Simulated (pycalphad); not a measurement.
An equivalent pycalphad script:

```python
from pycalphad import Database, equilibrium, calculate, variables as v
import numpy as np
db = Database('COST507.tdb')
comps = ['MG', 'ZN', 'VA']
phases = ['HCP_A3', 'HCP_ZN', 'LAVES_C14', 'LIQUID', 'MG2ZN11', 'MG2ZN3', 'MG7ZN3', 'MGZN', 'MGZN2']
eq = equilibrium(db, comps, phases, {v.X('ZN'): 0.4755, v.T: np.arange(1150, 349, -40), v.P: 101325, v.N: 1}, output=['HM', 'SM'])
```

Source of the numbers: pycalphad with the COST 507 light-alloy database (1999); pressure 1 atm. The database dates from 1999; later assessments differ in places, in temperatures and in the compounds included. Amounts are mole fractions of atoms.

Results at three of the temperatures:

```
T = 990.00 K, P = 101325 Pa, N = 1 mol of atoms
G = -60872 J/mol, H = 22349 J/mol, S = 84.06 J/(mol K)  (SER reference)
chemical potentials (J/mol): Mg -53712, Zn -68769
phase             fraction      x(Mg)      x(Zn)
LIQUID              1.0000     0.5245     0.4755
```

```
T = 870.00 K, P = 101325 Pa, N = 1 mol of atoms
G = -51070 J/mol, H = 17803 J/mol, S = 79.16 J/(mol K)  (SER reference)
chemical potentials (J/mol): Mg -44557, Zn -58253
phase             fraction      x(Mg)      x(Zn)
LIQUID              1.0000     0.5245     0.4755
```

```
T = 510.00 K, P = 101325 Pa, N = 1 mol of atoms
G = -28002 J/mol, H = -3087 J/mol, S = 48.85 J/(mol K)  (SER reference)
chemical potentials (J/mol): Mg -18320, Zn -38682
phase             fraction      x(Mg)      x(Zn)
MGZN                0.9118     0.4800     0.5200
HCP_A3              0.0882     0.9843     0.0157
```

Changes of the phase set, refined by bisection:

| T (K) | phases above | phases below |
|---|---|---|
| 796.0 | LIQUID | LAVES_C14 + LIQUID |
| 690 ± 4 | LAVES_C14 + LIQUID | LIQUID + MG2ZN3 |
| 620.2 | LIQUID + MG2ZN3 | LIQUID + MGZN |
| 614.1 | LIQUID + MGZN | MG7ZN3 + MGZN |
| 598.2 | MG7ZN3 + MGZN | HCP_A3 + MGZN |

Database names, with the compositions (at.%) that they take in these runs: LAVES_C14: Zn 66 Mg 34; MG2ZN3: Zn 60 Mg 40; MGZN: Zn 52 Mg 48. HCP_A3 is hcp.
